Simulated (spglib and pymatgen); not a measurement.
This cell was written in a non-standard basis with a shifted origin.

```cif
data_I4O16P4Pb8
_chemical_formula_sum 'I4 O16 P4 Pb8'
_space_group_name_H-M_alt 'P 1'
_space_group_IT_number 1
_cell_length_a 10.01510
_cell_length_b 8.79170
_cell_length_c 12.68402
_cell_angle_alpha 46.121
_cell_angle_beta 64.413
_cell_angle_gamma 90.000
loop_
_space_group_symop_operation_xyz
  'x, y, z'
loop_
_atom_site_label
_atom_site_type_symbol
_atom_site_fract_x
_atom_site_fract_y
_atom_site_fract_z
_atom_site_occupancy
I1 I 0.96412 0.88733 0.62012 1
I2 I 0.95872 0.37993 0.62752 1
I3 I 0.45872 0.25413 0.12752 1
I4 I 0.46412 0.76153 0.12012 1
O1 O 0.12782 0.30723 0.04102 1
O2 O 0.98472 0.04923 0.01072 1
O3 O 0.85962 0.93843 0.34112 1
O4 O 0.43812 0.09223 0.73692 1
O5 O 0.85262 0.28863 0.09192 1
O6 O 0.62782 0.49983 0.54102 1
O7 O 0.93812 0.32303 0.23692 1
O8 O 0.57022 0.85283 0.65572 1
O9 O 0.56322 0.20303 0.40652 1
O10 O 0.48472 0.81843 0.51072 1
O11 O 0.35962 0.26843 0.84112 1
O12 O 0.79502 0.64163 0.20662 1
O13 O 0.06322 0.87303 0.90652 1
O14 O 0.35262 0.41663 0.59192 1
O15 O 0.29502 0.83423 0.70662 1
O16 O 0.07022 0.72483 0.15572 1
P1 P 0.44302 0.31203 0.68222 1
P2 P 0.47982 0.92883 0.56542 1
P3 P 0.97982 0.82943 0.06542 1
P4 P 0.94302 0.21263 0.18222 1
Pb1 Pb 0.18572 0.95103 0.16862 1
Pb2 Pb 0.66572 0.88093 0.26562 1
Pb3 Pb 0.73712 0.54063 0.07902 1
Pb4 Pb 0.25712 0.66453 0.98202 1
Pb5 Pb 0.75712 0.26053 0.48202 1
Pb6 Pb 0.68572 0.60083 0.66862 1
Pb7 Pb 0.23712 0.19043 0.57902 1
Pb8 Pb 0.16572 0.47693 0.76562 1
```

**Question.** Determine the space group and list the independent atoms.

**Answer.** Monoclinic, point group 2/m, Pearson symbol mP32; the primitive cell holds 32 atoms. Sites, in one of the equivalent choices of origin:

Space group P2₁/c (No. 14); a = 9.1428 Å, b = 8.7917 Å, c = 8.6119 Å, α = 90.00°, β = 111.40°, γ = 90.00°

| atom | site | symmetry | x | y | z |
|---|---|---|---|---|---|
| P | 4e | 1 | 0.0400 | 0.4503 | 0.2316 |
| Pb | 4e | 1 | 0.1539 | 0.7980 | 0.0457 |
| Pb | 4e | 1 | 0.2691 | 0.1751 | 0.4743 |
| I | 4e | 1 | 0.5010 | 0.0629 | 0.2473 |
| O | 4e | 1 | 0.1407 | 0.9360 | 0.3588 |
| O | 4e | 1 | 0.0898 | 0.6154 | 0.2267 |
| O | 4e | 1 | 0.1155 | 0.3350 | 0.1482 |
| O | 4e | 1 | 0.0836 | 0.4037 | 0.4164 |

The structure is the DFT-relaxed one (GGA, GGA+U or r2SCAN) of Materials Project entry mp-1200124. Analysis: spglib and pymatgen, 0.01 Å.
